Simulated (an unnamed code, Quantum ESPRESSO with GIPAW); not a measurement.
# From a field gradient to a quadrupolar line: 45Sc in LiScF4

A plane-wave PAW calculation (PBEsol, the unnamed code) gives this electric field gradient, in 10²¹ V/m² and Cartesian axes, at one Sc site of LiScF4 (atom 1; ScF8; site symmetry -4):

```
     -0.1517        0.0000        0.0000
      0.0000       -0.1517        0.0000
      0.0000        0.0000        0.3035
```

45Sc has spin 7/2, Q = -0.22 barn and |γ|/2π = 10.3590 MHz/T. The cell is the I4_1/a form of a database entry, atoms relaxed, static and at 0 K. The PAW files were made for PBE.

**Task.** Find C_Q, η_Q and ν_Q, and the shift and width of the central transition under fast MAS at 14.1 T and 20 T.

1. The tensor is symmetric and traceless. Its eigenvalues, ordered by size, are V_xx = -0.1517, V_yy = -0.1517 and V_zz = 0.3035.

2. η_Q = (V_xx − V_yy)/V_zz = 0.000.

3. C_Q = eQV_zz/h. One unit of 10²¹ V/m² with one barn gives 24.18 MHz, so C_Q = 24.18 × −0.22 × 0.3035 = -1.614 MHz. A spectrum shows its size, not its sign.

4. ν_Q = 3C_Q/[2I(2I−1)] = 0.115 MHz in size, and P_Q = |C_Q|√(1 + η²/3) = 1.614 MHz.

5. The resonances lie at ν0 = 146.06 and 207.18 MHz, so ν_Q/ν0 is 0.001 at most and second order holds. The centre of gravity moves by δ_Q = −(3/40)(P_Q/ν0)² F × 10⁶ ppm, with F = [I(I+1) − 3/4]/[I²(2I−1)²] = 0.03401: -0.312 ppm at 14.1 T and -0.155 ppm at 20 T.

6. Summing the second-order term over orientations gives a full width of 0.668 ppm (0.098 kHz) and 0.332 ppm (0.069 kHz). In ppm both fall as 1/B²: (14.1/20)² = 0.497. The spinning rate must pass the static width for this shape to show cleanly.

Measured cost of this study's runs, whether or not they are used above (PBEsol, LiScF4, 12 atoms), on shared hosts:

| program | run | k-mesh | cutoff | hardware | runs | wall time |
| --- | --- | --- | --- | --- | --- | --- |
| unnamed code | SCF and fields at the nuclei | 5×5×5 | 420 eV | 4 threads of Arm Neoverse N1 | 1 | 4.5 s |

Each time is that of one step. Some steps read the files of earlier runs, which need not all be listed here.

[Banner, clock, file and message-heading lines were taken out of the pw.x and gipaw.x logs.]

[Logs are printed without paths, hosts, clocks, repeated set-up lines and the standing remarks that a program may print on its own settings, such as how far it seeks lower states.]

[Hosts, paths, dates, database ids (printed as entryN), source tags and the programs' standing remarks are cut or masked in the printed files.]

[This study's Quantum ESPRESSO runs used a patched development version (8.0dev).]
